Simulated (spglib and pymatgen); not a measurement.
# SmGaCo structure problem

Data:

```cif
data_Co2Ga2Sm2
_chemical_formula_sum 'Sm2 Ga2 Co2'
_space_group_name_H-M_alt 'P 1'
_space_group_IT_number 1
_cell_length_a 5.44891
_cell_length_b 5.44891
_cell_length_c 7.03086
_cell_angle_alpha 125.839
_cell_angle_beta 125.839
_cell_angle_gamma 44.850
loop_
_space_group_symop_operation_xyz
  'x, y, z'
loop_
_atom_site_label
_atom_site_type_symbol
_atom_site_fract_x
_atom_site_fract_y
_atom_site_fract_z
_atom_site_occupancy
Sm1 Sm 0.56208 0.56208 0.81048 1
Sm2 Sm 0.43792 0.43792 0.18952 1
Ga1 Ga 0.18583 0.18583 0.59768 1
Ga2 Ga 0.81417 0.81417 0.40232 1
Co1 Co 0.86123 0.86123 0.81117 1
Co2 Co 0.13877 0.13877 0.18883 1
```

Problem. Determine the space group and list the independent atoms.

Solution. Monoclinic, point group 2/m, Pearson symbol mS12; the primitive cell holds 6 atoms. Sites, in one of the equivalent choices of origin:

Space group C2/m (No. 12); a = 10.074 Å, b = 4.157 Å, c = 7.031 Å, α = γ = 90.00°, β = 129.30°

| atom | site | symmetry | x | y | z |
|---|---|---|---|---|---|
| Sm | 4i | m | 0.4379 | 0.0000 | 0.1895 |
| Ga | 4i | m | 0.1858 | 0.0000 | 0.5977 |
| Co | 4i | m | 0.1388 | 0.0000 | 0.1888 |

Coordinates from mp-1219037 of the Materials Project (computed, not measured). By spglib and pymatgen, symprec 0.01 Å.
